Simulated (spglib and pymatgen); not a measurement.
**Cs$_{2}$W$_{3}$SeO$_{12}$ in P6₃**

Space group P6₃ (No. 173); a = 7.3601 Å, b = 7.3601 Å, c = 13.1624 Å, α = 90.00°, β = 90.00°, γ = 120.00°

```json
[
 {"atom": "Cs", "site": "2b", "symmetry": "3..", "x": "0.6667", "y": "0.3333", "z": "0.2213"},
 {"atom": "Cs", "site": "2b", "symmetry": "3..", "x": "0.3333", "y": "0.6667", "z": "0.0946"},
 {"atom": "W", "site": "6c", "symmetry": "1", "x": "0.1876", "y": "0.3384", "z": "0.3946"},
 {"atom": "Se", "site": "2a", "symmetry": "3..", "x": "0.0000", "y": "0.0000", "z": "0.1769"},
 {"atom": "O", "site": "6c", "symmetry": "1", "x": "0.1265", "y": "0.2493", "z": "0.2317"},
 {"atom": "O", "site": "6c", "symmetry": "1", "x": "0.0897", "y": "0.5410", "z": "0.3550"},
 {"atom": "O", "site": "6c", "symmetry": "1", "x": "0.2477", "y": "0.1200", "z": "0.4020"},
 {"atom": "O", "site": "6c", "symmetry": "1", "x": "0.3944", "y": "0.1911", "z": "0.0247"}
]
```

Q: List all atoms of the conventional cell.

A: 36 atoms, in fractional coordinates:

```
atom       x       y       z
----  ------  ------  ------
Cs    0.3333  0.6667  0.7213
Cs    0.6667  0.3333  0.2213
Cs    0.3333  0.6667  0.0946
Cs    0.6667  0.3333  0.5946
W     0.1508  0.8124  0.3946
W     0.1876  0.3384  0.3946
W     0.3384  0.1508  0.8946
W     0.6616  0.8492  0.3946
W     0.8124  0.6616  0.8946
W     0.8492  0.1876  0.8946
Se    0.0000  0.0000  0.1769
Se    0.0000  0.0000  0.6769
O     0.1228  0.8735  0.2317
O     0.1265  0.2493  0.2317
O     0.2493  0.1228  0.7317
O     0.7507  0.8772  0.2317
O     0.8735  0.7507  0.7317
O     0.8772  0.1265  0.7317
O     0.0897  0.5410  0.3550
O     0.4513  0.9103  0.3550
O     0.4590  0.5487  0.3550
O     0.5410  0.4513  0.8550
O     0.5487  0.0897  0.8550
O     0.9103  0.4590  0.8550
O     0.1200  0.8723  0.9020
O     0.1277  0.2477  0.9020
O     0.2477  0.1200  0.4020
O     0.7523  0.8800  0.9020
O     0.8723  0.7523  0.4020
O     0.8800  0.1277  0.4020
O     0.1911  0.7967  0.5247
O     0.2033  0.3944  0.5247
O     0.3944  0.1911  0.0247
O     0.6056  0.8089  0.5247
O     0.7967  0.6056  0.0247
O     0.8089  0.2033  0.0247
```

Structure: Materials Project mp-18371, relaxed with DFT. Analysis: spglib and pymatgen, 0.01 Å.
